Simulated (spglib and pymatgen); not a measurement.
Ba₂FeSbS₅ structure problem

The cell below is in an arbitrary setting: basis, origin, orientation and order of atoms are not standard.

```xyz
36
Lattice="0.0000 8.9133 -9.0489 12.2148 0.0000 0.0000 0.0000 0.0000 -9.0489" Properties=species:S:1:pos:R:3 pbc="T T T"
Ba     1.3318     7.0976   -10.0588
Ba     9.2367     7.2284    -7.8451
Ba     3.1293     7.2284   -14.5832
Ba     3.1293     2.6409    -5.5344
Ba     1.3318     2.7718   -10.0588
Ba     9.2367     2.6409    -7.8451
Ba     7.4392     2.7718    -3.3207
Ba     7.4392     7.0976   -12.3695
Fe    10.2322     4.9347   -10.5148
Fe     4.1248     4.9347   -11.9135
Fe     0.3363     0.4780    -7.3891
Fe     6.4437     0.4780    -5.9903
S      4.6188     6.7182   -10.5738
S      1.7390     0.4780    -3.3781
S      8.0646     4.9347    -9.9900
S      8.6113     0.4780    -5.4656
S      5.3544     4.9347   -13.7479
S     10.7262     6.7182   -11.8545
S     12.0571     7.6078   -15.0982
S      7.8464     0.4780    -0.9525
S      5.2141     0.4780    -4.1560
S     10.7262     3.1511   -11.8545
S      5.9497     2.2616    -7.3301
S      8.8295     4.9347    -5.4769
S      2.7221     4.9347    -7.9026
S      4.6188     3.1511   -10.5738
S     11.4618     4.9347    -8.6804
S     12.0571     2.2616    -6.0493
S      2.5039     0.4780    -7.9139
S      1.9572     4.9347   -12.4383
S      5.9497     7.6078   -16.3790
S     11.3215     0.4780    -9.2235
Sb     5.5569     0.4780    -9.1014
Sb    11.6643     0.4780    -4.2780
Sb    11.1190     4.9347   -13.6259
Sb     5.0116     4.9347    -8.8025
```

Task: What is the symmetry of this crystal? Give space group, standard cell and sites.

Result: Orthorhombic, point group mmm, Pearson symbol oP36; the primitive cell holds 36 atoms. Sites, in one of the equivalent choices of origin:

Space group Pnma (No. 62); a = 12.2148 Å, b = 8.9133 Å, c = 9.0489 Å, α = β = γ = 90.00°

| atom | site | symmetry | x | y | z |
|---|---|---|---|---|---|
| Ba | 8d | 1 | 0.3236 | 0.0073 | 0.3777 |
| Fe | 4c | .m. | 0.0949 | 0.2500 | 0.1727 |
| Sb | 4c | .m. | 0.0223 | 0.2500 | 0.5165 |
| S | 8d | 1 | 0.0545 | 0.0499 | 0.3208 |
| S | 4c | .m. | 0.2098 | 0.2500 | 0.6160 |
| S | 4c | .m. | 0.2724 | 0.2500 | 0.1147 |
| S | 4c | .m. | 0.0057 | 0.7500 | 0.0300 |

Structure: Materials Project mp-1199946, relaxed with DFT. Analysis: spglib and pymatgen, 0.01 Å.
